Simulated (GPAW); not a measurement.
Consider ZnSe (zinc-blende (ZnSe)1-x(BeSe)x, x = 0, F-43m).

```xyz
16
Lattice="0.0000 5.6680 5.6680 5.6680 0.0000 5.6680 5.6680 5.6680 0.0000" Properties=species:S:1:pos:R:3 pbc="T T T"
Zn    0.0000    0.0000    0.0000
Se    1.4170    1.4170    1.4170
Zn    2.8340    2.8340    0.0000
Se    4.2510    4.2510    1.4170
Zn    2.8340    0.0000    2.8340
Se    4.2510    1.4170    4.2510
Zn    5.6680    2.8340    2.8340
Se    7.0850    4.2510    4.2510
Zn    0.0000    2.8340    2.8340
Se    1.4170    4.2510    4.2510
Zn    2.8340    5.6680    2.8340
Se    4.2510    7.0850    4.2510
Zn    8.5020    8.5020    5.6680
Se    4.2510    4.2510    7.0850
Zn    5.6680    5.6680    5.6680
Se    7.0850    7.0850    7.0850
```

Absorber: atom 2, with 4 Zn at 2.45 Å (tetrahedral). Method: GPAW, PBE, excited-electron core hole (neutral cell), 16-atom cell with 8.0 Å between holes, 4×4×4 k points, dipole transitions, Gaussian full width 2.33 eV up to 4 eV, rising linearly to 3.5 eV at 25 eV.

Question: What does the Se K edge look like?

Main maxima up to 28 eV above the zero (height): 6.8 eV (1.48), 15.0 eV (0.97), 22.6 eV (0.94) and 26.6 eV (1.06). A K edge sees empty p states on the absorber. 

The Se K spectrum (energy from the bottom of the conduction band, which holds the excited electron; intensity scaled to a mean of 1 over the first 20 eV):

```
E (eV)  intensity
  -2.0       0.00
  -1.0       0.02
   0.0       0.13
   1.0       0.52
   2.0       1.08
   3.0       1.37
   4.0       1.41
   5.0       1.40
   6.0       1.44
   7.0       1.48
   8.0       1.31
   9.0       1.06
  10.0       0.79
  11.0       0.59
  12.0       0.62
  13.0       0.78
  14.0       0.92
  15.0       0.97
  16.0       0.95
  17.0       0.94
  18.0       0.92
  19.0       0.86
  20.0       0.81
  21.0       0.85
  22.0       0.92
  23.0       0.93
  24.0       0.91
  25.0       0.95
  26.0       1.03
  27.0       1.05
  28.0       0.93
```

The script folds with a Gaussian, whereas the core hole's own line is a Lorentzian, so the onset is too steep and the first peak too high.

Wall times in the study that this comes from, which may hold more runs than are used here (GPAW, PBE, ZnSe, 16 atoms, cutoff 400 eV), all on 4 MPI ranks of Arm Neoverse V1, shared host:

| run | k-mesh | spectrum's k-mesh | empty bands | core hole | wall time |
| --- | --- | --- | --- | --- | --- |
| SCF | 4×4×4 | – | – | – | 96 s |
| core-level spectrum | 3×3×3 | 4×4×4 | 186 | XCH | 3.7 min |

[Banner, clock and machine lines of the logs are left out without a mark of their own.]

[Logs are printed without paths, hosts, clocks, repeated set-up lines and the standing remarks that a program may print on its own settings, such as how far it seeks lower states.]

[Hosts, paths, dates, database ids (printed as entryN), source tags and the programs' standing remarks are cut or masked in the printed files.]

[Lists of maxima count a maximum above −3 eV only where it reaches 4 % of the highest in the window and stands out from its surroundings by 2 % of it (1.5 % where it reaches 55 %); shoulders and weaker maxima are passed over, and of the rest the first, up to two pre-edge ones and the few strongest are named.]
